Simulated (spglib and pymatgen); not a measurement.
The cell below is in an arbitrary setting: basis, origin, orientation and order of atoms are not standard.

```
La3PbI3
1.0
  -10.00070    -4.05643    -3.32528
    1.86104   -14.15581    11.67130
  -14.81729    -9.66094     5.21381
I La Pb
12 12 4
Cartesian
 -6.21592 -10.56668   6.16722
 -5.61735 -14.05349   8.94317
-13.05406 -18.96446  11.73270
-10.23832  -9.31221   4.59603
 -1.54126 -15.23817  10.59044
 -8.93604 -19.99003  13.38241
 -6.63924  -6.86861   3.25184
 -2.98860  -4.52317   1.87230
 -1.90128 -11.72758   7.71336
-12.61229 -22.32477  14.50323
 -9.73325 -12.85999   7.40488
 -5.08666 -17.61198  12.01072
 -7.37087 -10.12924   3.03801
-11.52642  -9.11226   1.51164
-18.08019 -20.79662   9.90841
-14.42345 -18.37084   8.73519
-10.70509 -16.06234   7.51973
-14.76295 -14.86578   5.86605
-10.08053 -19.53899  10.26802
 -7.94785  -6.66313   0.15949
-11.24853 -12.50004   4.42300
-18.51739 -17.47114   7.16659
 -6.59965 -17.26944   9.04319
-15.16660 -11.44411   2.90600
-13.53107 -15.33619   8.74123
 -2.41810  -8.09048   4.83087
-13.99633 -11.79723   5.82340
 -9.36149 -16.45990  10.35560
```

Find the space group, the conventional cell and the occupied Wyckoff positions.

Cubic, point group 432, Pearson symbol cI56; the primitive cell holds 28 atoms. Sites, in one of the equivalent choices of origin:

Space group I4₁32 (No. 214); a = b = c = 13.040 Å, α = β = γ = 90.00°

```tsv
atom	site	symmetry	x	y	z
La	24g	..2	0.1175	0.3675	0.1250
Pb	8a	.32	0.1250	0.1250	0.1250
I	24h	..2	0.1187	0.1313	0.6250
```

Structure: Materials Project mp-31317, relaxed with DFT. By spglib and pymatgen, symprec 0.01 Å.
